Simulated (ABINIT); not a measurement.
## Worked example: self-consistent single point of SnF4 (P1, 5 atoms in the cell) in ABINIT

Computed with LDA (PW92), norm-conserving pseudopotentials (PseudoDojo nc-sr-04 LDA standard) (plane waves; ABINIT).

This input was run:

```
# SnF4, PseudoDojo nc-sr-04 LDA standard
pp_dirpath "./"
pseudos "Sn.upf, F.upf"
acell 9.2427652261 9.2427652261 9.2427652261
rprim
        -0.4140206214    0.4140206214    0.8106625994
         0.4140206214   -0.4140206214    0.8106625994
         0.4140206214    0.4140206214   -0.8106625994
natom 5
ntypat 2
znucl 50 9
typat 1 2 2 2 2
xred
         0.9934910000    0.9952510000    0.9851790000
         0.2436530000    0.2390140000    0.0064730000
         0.7561160000    0.7624870000    0.9995440000
         0.5042130000    0.0018870000    0.5038310000
         0.0025280000    0.5013610000    0.5049730000
ecut 1143 eV
occopt 3
tsmear 0.00499791
nband 28
kptopt 1
ngkpt 4 4 5
nshiftk 1
shiftk 0 0 0
nstep 100
tolvrs 1.0e-12
prtwf 0
prtden 0
prtvol 1
enunit 2
```

Log, with long lists cut:

```
 Symmetries : space group P1 (#  1); Bravais aP (primitive triclinic)

 -outvars: echo values of preprocessed input variables --------
            acell      9.2427652261E+00  9.2427652261E+00  9.2427652261E+00 Bohr
             ecut      4.20044789E+01 Hartree
           enunit           2
              ixc       -1012
         kptrlatt        4    0    0      0    4    0      0    0    5
          kptrlen      3.51774574E+01
            natom           5
            nband          28
            ngfft          54      54      54
             nkpt          42
            nstep         100
             nsym           1
           ntypat           2
           occopt           3
            rprim     -4.1402062140E-01  4.1402062140E-01  8.1066259940E-01
                       4.1402062140E-01 -4.1402062140E-01  8.1066259940E-01
                       4.1402062140E-01  4.1402062140E-01 -8.1066259940E-01
          spgroup           1
           tolvrs      1.00000000E-12
           tsmear      4.99791000E-03 Hartree
            typat      1  2  2  2  2
             xred      9.9349100000E-01  9.9525100000E-01  9.8517900000E-01
                       2.4365300000E-01  2.3901400000E-01  6.4730000000E-03
                       7.5611600000E-01  7.6248700000E-01  9.9954400000E-01
                       5.0421300000E-01  1.8870000000E-03  5.0383100000E-01
                       2.5280000000E-03  5.0136100000E-01  5.0497300000E-01
            znucl       50.00000    9.00000

== DATASET  1 ==================================================================

 Real(R)+Recip(G) space primitive vectors, cartesian coordinates (Bohr,Bohr^-1):
 R(1)= -3.8266954  3.8266954  7.4927641  G(1)=  0.0000000  0.1306610  0.0667310
 R(2)=  3.8266954 -3.8266954  7.4927641  G(2)=  0.1306610  0.0000000  0.0667310
 R(3)=  3.8266954  3.8266954 -7.4927641  G(3)=  0.1306610  0.1306610  0.0000000
 Unit cell volume ucvol=  4.3888409E+02 bohr^3
 Angles (23,13,12)=  1.31084689E+02  1.31084689E+02  7.16785605E+01 degrees

 getcut: wavevector=  0.0000  0.0000  0.0000  ngfft=  54  54  54
         ecut(hartree)=     42.004   => boxcut(ratio)=   2.00293

12 -1012 2 -1 1608                            pspcod,pspxc,lmax,lloc,mmax
     nproj     2     2     2

12 -1012 2 -1 824                             pspcod,pspxc,lmax,lloc,mmax
     nproj     2     2     1

   2.19508762E+03                                ecore*ucvol(ha*bohr**3)

_setup2: Arith. and geom. avg. npw (full set) are    5707.013    5707.003

--- !BeginCycle
solver: {iscf: 7, nstep: 100, nline: 4, wfoptalg: 0, }
tolerances: {tolvrs: 1.00E-12, }
...

     iter   Etot(hartree)      deltaE(h)  residm     vres2
 ETOT  1  -176.56645426726    -1.766E+02 2.500E-01 1.171E+03
 ETOT  2  -176.79906411124    -2.326E-01 1.327E-02 6.753E+02
 ETOT  3  -176.96316618546    -1.641E-01 6.688E-03 6.706E+01
 ETOT  4  -176.96858147844    -5.415E-03 5.165E-03 1.019E+01
 ETOT  5  -176.97050183503    -1.920E-03 2.581E-03 6.991E-01
 ETOT  6  -176.97058424521    -8.241E-05 1.971E-03 7.200E-02
   [... 5 lines left out ...]
 ETOT 12  -176.97058983396    -5.940E-12 1.919E-05 6.380E-09
 ETOT 13  -176.97058983396    -9.379E-13 1.187E-05 2.012E-09
 ETOT 14  -176.97058983395     1.165E-12 1.022E-05 2.902E-10
 ETOT 15  -176.97058983396    -2.302E-12 1.391E-05 3.061E-12
 ETOT 16  -176.97058983396     3.411E-13 1.197E-05 5.424E-13

 At SCF step   16       vres2   =  5.42E-13 < tolvrs=  1.00E-12 =>converged.

 Cartesian components of stress tensor (hartree/bohr^3)
  sigma(1 1)=  1.17354962E-05  sigma(3 2)=  3.63604455E-06
  sigma(2 2)=  6.10657668E-07  sigma(3 1)= -5.50091152E-06
  sigma(3 3)=  1.58639089E-04  sigma(2 1)=  3.53308558E-06

 ----iterations are completed or convergence reached----

 reduced coordinates (array xred) for    5 atoms
       0.993491000000      0.995251000000      0.985179000000
       0.243653000000      0.239014000000      0.006473000000
       0.756116000000      0.762487000000      0.999544000000
       0.504213000000      0.001887000000      0.503831000000
       0.002528000000      0.501361000000      0.504973000000
 cartesian forces (eV/Angstrom) at end:
    1      0.45251866660700     0.61197985129860    -0.95864556976442
    2      0.03101400827560    -0.01408078494714     0.23592881685204
    3     -0.01140463632505     0.07374974873714     0.76661846912898
    4      0.00869201343563    -0.67331233074476    -0.03417062231050
    5     -0.48082005199318     0.00166351565617    -0.00973109390609
 frms,max,avg= 4.3468513E-01 9.5864557E-01  -1.132E-07  1.275E-07 -3.207E-07 e/A
 length scales=  9.242765226100  9.242765226100  9.242765226100 bohr
              =  4.891060702000  4.891060702000  4.891060702000 angstroms
 Fermi (or HOMO) energy (hartree) =   0.03917   Average Vxc (hartree)=  -0.38999
 Eigenvalues (hartree) for nkpt=  42  k points:
 kpt#   1, nband= 28, wtk=  0.01250, kpt=  0.0000  0.0000  0.0000 (reduced coord)
  -0.83808   -0.83353   -0.80625   -0.74051   -0.72601   -0.72475   -0.72409   -0.67110
  -0.65355   -0.22977   -0.22935   -0.17312   -0.14354   -0.10651   -0.10623   -0.10441
  -0.07394   -0.07231   -0.07100   -0.03351   -0.03345    0.08759    0.38782    0.43010
   0.43085    0.47391    0.51234    0.55330
      occupation numbers for kpt#   1
   2.00000    2.00000    2.00000    2.00000    2.00000    2.00000    2.00000    2.00000
   2.00000    2.00000    2.00000    2.00000    2.00000    2.00000    2.00000    2.00000
   2.00000    2.00000    2.00000    2.00000    2.00000    0.00012    0.00000    0.00000
   0.00000    0.00000    0.00000    0.00000
 prteigrs : prtvol=0 or 1, do not print more k-points.

 Fermi (or HOMO) energy (eV) =   1.06589   Average Vxc (eV)= -10.61227
 Eigenvalues (   eV  ) for nkpt=  42  k points:
 kpt#   1, nband= 28, wtk=  0.01250, kpt=  0.0000  0.0000  0.0000 (reduced coord)
 -22.80534  -22.68155  -21.93926  -20.15039  -19.75585  -19.72159  -19.70350  -18.26145
 -17.78389   -6.25232   -6.24088   -4.71088   -3.90583   -2.89832   -2.89054   -2.84108
  -2.01193   -1.96754   -1.93191   -0.91189   -0.91023    2.38349   10.55309   11.70358
  11.72407   12.89564   13.94151   15.05619
 prteigrs : prtvol=0 or 1, do not print more k-points.

--- !EnergyTerms
comment             : Components of total free energy in Hartree
kinetic             :  1.12187625999436E+02
hartree             :  5.08969414229762E+01
xc                  : -4.33630936452335E+01
Ewald energy        : -1.08701144541432E+02
psp_core            :  5.00152013587846E+00
local_psp           : -1.59297491156354E+02
non_local_psp       : -3.36949478420008E+01
internal            : -1.76970589626730E+02
'-kT*entropy'       : -2.07227195068622E-07
total_energy        : -1.76970589833957E+02
total_energy_eV     : -4.81561465190242E+03
band_energy         : -1.61720052575066E+01
...

-Cartesian components of stress tensor (GPa)         [Pressure= -1.6769E+00 GPa]
- sigma(1 1)=  3.45270160E-01  sigma(3 2)=  1.06976106E-01
- sigma(2 2)=  1.79661658E-02  sigma(3 1)= -1.61842377E-01
- sigma(3 3)=  4.66732235E+00  sigma(2 1)=  1.03946949E-01

 Calculation completed.
```

The run converged in 16 iterations.

The starting cell comes from a database of published, mostly measured structures (it also holds non-ambient and calculated ones), without a prior relaxation at this level. Its atoms were displaced at random from the sites of space group no. 139. Forces in this geometry exceed 1 eV/Å.

Cost on one core of a shared machine: roughly 10 min.
